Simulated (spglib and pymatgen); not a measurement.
```yaml
crystal:
  lattice:
    - [0.00000, 3.58523, 3.58523]
    - [3.58523, 0.00000, 3.58523]
    - [3.58523, 3.58523, 0.00000]
  atoms:
    - { symbol: Ca, position: [0.75000, 0.75000, 0.75000] }
    - { symbol: Ca, position: [0.25000, 0.25000, 0.25000] }
    - { symbol: Si, position: [0.00000, 0.00000, 0.00000] }
```

Task: Write the same structure as an XYZ file.

Result: 
```xyz
3
Lattice="0.0000 3.5852 3.5852 3.5852 0.0000 3.5852 3.5852 3.5852 0.0000" Properties=species:S:1:pos:R:3 pbc="T T T"
Ca     5.3779     5.3779     5.3779
Ca     1.7926     1.7926     1.7926
Si     0.0000     0.0000     0.0000
```

Structure: Materials Project mp-1009733, relaxed with DFT. Analysis: spglib and pymatgen, 0.01 Å.
